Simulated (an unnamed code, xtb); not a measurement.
Reaction (SMILES): CC(C)C[SiH2]Cl + 5 [H][H] (H2) → 4 C (CH4) + Cl (HCl) + [SiH4] (SiH4)
Each molecule is optimised on its own at B3LYP-D3(BJ)/def2-TZVP (unnamed code), one conformer each, not searched for the lowest.

Wanted: energy of full hydrogenation (electronic energy difference), in kJ/mol. Cores are frozen in the correlated levels unless marked. No spin-orbit coupling. No relativistic terms. CBS marks a two-point X^-3 extrapolation of the correlation energy; Hartree-Fock from the larger set.

```
level                                        program  energy of full hydrogenation (kJ/mol)  minus last row
------------------------------------  --------------  -------------------------------------  --------------
GFN2-xTB                                         xtb                                 -271.0          -121.8
HF/cc-pV(D+d)Z                               unnamed                                 -267.1          -117.9
PBE0/def2-SVP                                unnamed                                 -188.6           -39.4
PBE0-D4/def2-TZVP                    unnamed + dftd4                                 -154.9            -5.7
PBE0/def2-TZVP                               unnamed                                 -179.1           -29.9
PBE0/def2-TZVPD                              unnamed                                 -180.8           -31.6
MP2/aug-cc-pV(D+d)Z                          unnamed                                 -145.8             3.4
SCS-MP2/cc-pV(Q+d)Z                          unnamed                                 -153.4            -4.2
CCSD(T)/STO-3G                               unnamed                                  -72.8            76.4
CCSD(T)/CBS(cc-pV(T+d)Z,cc-pV(Q+d)Z)         unnamed                                 -149.2             0.0
```
